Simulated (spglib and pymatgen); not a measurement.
# VPO$_{5}$: a form to analyse

Consider the following.

```
CELL_PARAMETERS angstrom
      6.18454     0.00000     0.00000
      0.00000     6.18454     0.00000
      0.00000     0.00000     4.21733
ATOMIC_POSITIONS crystal
  V  0.50000 0.00000 0.37743
  V  0.00000 0.50000 0.62257
  P  0.50000 0.50000 0.50000
  P  0.00000 0.00000 0.50000
  O  0.00000 0.50000 0.24532
  O  0.50000 0.00000 0.75468
  O  0.70092 0.51215 0.71200
  O  0.98785 0.20092 0.71200
  O  0.29908 0.48785 0.71200
  O  0.01215 0.79908 0.71200
  O  0.79908 0.98785 0.28800
  O  0.51215 0.29908 0.28800
  O  0.20092 0.01215 0.28800
  O  0.48785 0.70092 0.28800
```

Q: What is the symmetry of this crystal? Give space group, standard cell and sites.

A: Tetragonal, point group 4/m, Pearson symbol tP14; the primitive cell holds 14 atoms. Sites, in one of the equivalent choices of origin:

Space group P4/n, origin choice 1 (No. 85); a = b = 6.1845 Å, c = 4.2173 Å, α = β = γ = 90.00°

```csv
atom,site,symmetry,x,y,z
V,2c,4..,0.5000,0.0000,0.3774
P,2b,-4..,0.5000,0.5000,0.5000
O,2c,4..,0.0000,0.5000,0.2453
O,8g,1,0.2009,0.0122,0.2880
```

Structure: Materials Project mp-559299, relaxed with DFT. Worked out with spglib and pymatgen to 0.01 Å.
